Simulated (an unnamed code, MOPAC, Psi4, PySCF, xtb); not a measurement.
Two geometries of H3BCl2O2Si, SMILES [SiH](Cl)(B(O)O)Cl, relaxed at B3LYP-D3(BJ)/def2-SVP with one dihedral held; other torsions can differ between them too.

Structure A

```
9

Si    -1.1755    -0.2365     0.2267
Cl    -1.5233     1.1875     1.7179
Cl    -2.2767     0.2784    -1.4605
B      0.8173    -0.1345    -0.1122
O      1.2895     0.8258    -0.9540
O      1.5907    -0.9358     0.6683
H     -1.7114    -1.5276     0.7262
H      2.1123     1.2607    -0.6928
H      2.5465    -0.8228     0.5575
```

Structure B

```
9

Si    -1.2097    -0.2579     0.2575
Cl    -1.7719     1.6723     0.8778
Cl    -2.2721    -0.7427    -1.4620
B      0.7766    -0.0867    -0.1238
O      1.3831     1.1233    -0.0196
O      1.4783    -1.1858    -0.4844
H     -1.6454    -1.1974     1.3209
H      0.7728     1.8290     0.2421
H      2.4115    -0.9896    -0.6602
```

Q: Which is lower in energy at the level CCSD(T) on RHF/cc-pVDZ, frozen core // B3LYP-D3(BJ)/def2-SVP run with the unnamed code, and by how much?

A: B is lower, by 7.68 kcal/mol (dihedral Si1–B4–O5–H8: 140° in A, 0° in B).

E(B) − E(A) in kcal/mol at the other levels, on the same two geometries: B3LYP/def2-TZVP // B3LYP-D3(BJ)/def2-SVP (Psi4) -6.59; B3LYP-D3(BJ)/def2-TZVP // B3LYP-D3(BJ)/def2-SVP (Psi4) -6.93; PBE/def2-TZVP // B3LYP-D3(BJ)/def2-SVP (Psi4) -7.11; PBE-D3(BJ)/def2-TZVP // B3LYP-D3(BJ)/def2-SVP (Psi4) -7.28; M06-2X/def2-TZVP // B3LYP-D3(BJ)/def2-SVP (Psi4) -6.87; RHF/cc-pVDZ // B3LYP-D3(BJ)/def2-SVP (unnamed code) -6.54; MP2 on RHF/cc-pVDZ, frozen core // B3LYP-D3(BJ)/def2-SVP (unnamed code) -7.75; CCSD on RHF/cc-pVDZ, frozen core // B3LYP-D3(BJ)/def2-SVP (unnamed code) -7.52; PM7, restricted, heats of formation // B3LYP-D3(BJ)/def2-SVP (MOPAC) 1.45; AM1, restricted, heats of formation // B3LYP-D3(BJ)/def2-SVP (MOPAC) -1.85; GFN1-xTB // B3LYP-D3(BJ)/def2-SVP (xtb) -1.14; restricted B3LYP/6-31G*, spherical d, density fitting // B3LYP-D3(BJ)/def2-SVP (PySCF) -7.17; restricted M06-2X/6-31G*, spherical d, density fitting // B3LYP-D3(BJ)/def2-SVP (PySCF) -7.46; restricted B3LYP/6-311+G**, spherical d, density fitting // B3LYP-D3(BJ)/def2-SVP (PySCF) -6.71; restricted B3LYP/LANL2DZ, with its core potentials past Ne // B3LYP-D3(BJ)/def2-SVP (PySCF) -8.09.
